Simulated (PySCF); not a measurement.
Gas-phase reaction: SiHI₃ + SiH₃I ⇌ 4 H + 2 SiI₂

Computed with PySCF (xtb for GFN2) and rigid-rotor harmonic-oscillator thermochemistry at 1 bar. 'Table' is the NASA 1993 thermochemical table (part measured, part estimated). † marks an energy on the PBE0/def2-TZVP geometry and frequencies; other levels use their own. MP2 and CCSD(T) freeze the core. Open shells (unrestricted): H (multiplicity 2); the rest are closed-shell singlets. GFN2 has no spin-polarisation term. I: scalar-relativistic def2 core potential, no spin-orbit coupling. MP2 isn't extrapolated to the basis-set limit. CCSD(T) isn't extrapolated to the basis-set limit. The table's entry may be an old estimate for SiHI₃, SiH₃I, SiI₂ (not checked at source).

```
level                ΔH°(298 K), kJ
-------------------  --------------
table                        1133.5
CCSD(T)/def2-TZVPP†               ?
GFN2-xTB                     1350.4
M06-2X/def2-TZVP†                 ?
MP2/def2-TZVPP†                   ?
PBE/def2-SVP                      ?
PBE0/def2-QZVP†              1112.1
PBE0/def2-SVP†               1099.1
ωB97X-V/def2-TZVP†           1179.0
```

Problem. Fill in the missing entries.

Solution. 
- CCSD(T)/def2-TZVPP†, ΔH°(298 K), kJ: 1143.6
- M06-2X/def2-TZVP†, ΔH°(298 K), kJ: 1115.7
- MP2/def2-TZVPP†, ΔH°(298 K), kJ: 1123.3
- PBE/def2-SVP, ΔH°(298 K), kJ: 1058.0
